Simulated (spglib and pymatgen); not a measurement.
Ba2CuP2O9: one structure

The cell below is in an arbitrary setting: basis, origin, orientation and order of atoms are not standard.

```xyz
28
Lattice="-8.7242 1.3974 -1.9471 4.4910 7.2048 -0.0438 1.1435 -0.7472 -5.6599" Properties=species:S:1:pos:R:3 pbc="T T T"
Ba     2.3319     5.7023    -5.4371
Ba    -4.7669     2.3162    -3.4294
Ba     1.3074     1.1587    -5.0442
Ba    -3.7424     6.8598    -3.8223
Cu    -1.7893     4.3829    -1.6033
Cu    -1.2175     4.0093    -4.4332
O     -3.0411     4.2430    -4.9811
O      1.6214     2.2589    -2.1312
O      1.3320     7.2562    -2.8494
O     -4.7815     3.3186    -6.5595
O     -1.2487     0.4666    -1.1789
O     -3.6696     4.6537    -1.8704
O      0.0911     4.1121    -1.3362
O     -6.1720     0.6704    -5.1953
O     -2.0684     2.2414    -2.8744
O     -4.0564     5.7596    -6.7353
O     -0.3666     5.7772    -5.9921
O     -0.7540     0.1433    -3.6274
O     -0.9609     2.7764    -5.7161
O     -6.8208     1.0944    -1.9838
O     -1.4741     5.2421    -3.1504
O      2.3465     4.6999    -2.3070
O      0.6061     3.7755    -3.8854
O     -3.7670     0.7623    -6.0171
P     -0.6683     7.2835    -6.2520
P     -1.7667     0.7350    -2.6145
P      1.1901     3.7020    -2.4089
P     -3.6251     4.3165    -6.4576
```

**Question.** Find the space group, the conventional cell and the occupied Wyckoff positions.

**Answer.** Monoclinic, point group 2/m, Pearson symbol mP28; the primitive cell holds 28 atoms. Sites, in one of the equivalent choices of origin:

Space group P2₁/m (No. 11); a = 8.4900 Å, b = 5.8224 Å, c = 9.0474 Å, α = γ = 90.00°, β = 112.20°

| atom | site | symmetry | x | y | z |
|---|---|---|---|---|---|
| Ba | 2e | m | 0.2091 | 0.2500 | 0.0936 |
| Ba | 2e | m | 0.8032 | 0.2500 | 0.2820 |
| Cu | 2d | -1 | 0.5000 | 0.5000 | 0.5000 |
| P | 2e | m | 0.4921 | 0.7500 | 0.1872 |
| P | 2e | m | 0.0579 | 0.7500 | 0.3026 |
| O | 4f | 1 | 0.4944 | 0.0248 | 0.7094 |
| O | 2e | m | 0.3187 | 0.7500 | 0.0485 |
| O | 2e | m | 0.3586 | 0.2500 | 0.8685 |
| O | 4f | 1 | 0.0191 | 0.5337 | 0.1949 |
| O | 2e | m | 0.2419 | 0.7500 | 0.4319 |
| O | 2e | m | 0.0565 | 0.2500 | 0.5967 |
| O | 2e | m | 0.3674 | 0.2500 | 0.4351 |

Structure: Materials Project mp-1192522, relaxed with DFT. Worked out with spglib and pymatgen to 0.01 Å.
